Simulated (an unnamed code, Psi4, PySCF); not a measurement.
tellurophene (C4H4Te), singlet, at a GFN2-xTB geometry (all electrons, no relativity). Base run: WB97X-V/STO-3G (PySCF).

Here is a job for PySCF.
```python
from pyscf import gto, scf, dft

mol = gto.M(
    atom='''
C     0.515148   -1.963895   -0.631149
C    -0.899844   -1.829591   -0.602898
C    -1.400516   -0.636688   -0.221556
Te    0.075517    0.744670    0.242246
C     1.245911   -0.887872   -0.274393
H     0.974807   -2.894211   -0.927800
H    -1.537625   -2.655745   -0.877638
H    -2.447870   -0.406046   -0.158098
H     2.319628   -0.858551   -0.253284
''',
    basis='sto-3g',
    charge=0,
    spin=0,
    verbose=4,
)

mf = dft.RKS(mol)
mf.xc = 'wb97x_v'
mf.kernel()
```

The same geometry, method and basis name were run in the unnamed code and Psi4 and PySCF, at each program's defaults and at the settings that a row names. The base is PySCF at its defaults. Differences at the defaults can come from grids, fitting, cores and function types together.

```tsv
code and settings	ΔE vs base (mEh)	basis functions	E (Eh)	SCF cycles	dipole (D)
PySCF, defaults (exact integrals, its default grid, spherical functions)	0.000	51	-6701.83922	10	0.38
unnamed code, defaults (factorised integrals, its default grid, spherical functions)	0.003	51	-6701.83921	-	-
PySCF, fine grid	0.002	51	-6701.83921	10	0.38
Psi4, exact integrals, spherical functions, fine grid	-0.028	51	-6701.83924	10	0.38
```
